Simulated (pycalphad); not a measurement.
**Phase fractions of Al-1.4Cu (at.%)**

Computed with pycalphad from the COST 507 light-alloy database (1999), at 1 atm. The database dates from 1999; later assessments differ in places, in temperatures and in the compounds included. Amounts are mole fractions of atoms. Kinetics are ignored, which matters at the lower temperatures.

| T (K) | liquid | fcc | ALCU_THETA |
|---|---|---|---|
| 940 | 1.000 | - | - |
| 900 | 0.167 | 0.833 | - |
| 860 | ___ | ___ | - |
| 760 | - | 1.000 | - |
| 720 | - | 0.987 | 0.013 |
| 680 | - | 0.978 | 0.022 |
| 640 | - | 0.971 | 0.029 |
| 600 | - | 0.966 | 0.034 |
| 560 | - | 0.963 | 0.037 |
| 520 | - | ___ | ___ |
| 480 | - | 0.959 | 0.041 |
| 440 | - | 0.959 | 0.041 |
| 400 | - | 0.958 | 0.042 |

Problem. Fill in the missing entries.

Solution. 
- 860, liquid: 0.004
- 860, fcc: 0.996
- 520, fcc: 0.961
- 520, ALCU_THETA: 0.039

Database names, with the compositions (at.%) that they take in these runs: ALCU_THETA: Al 67 Cu 32.
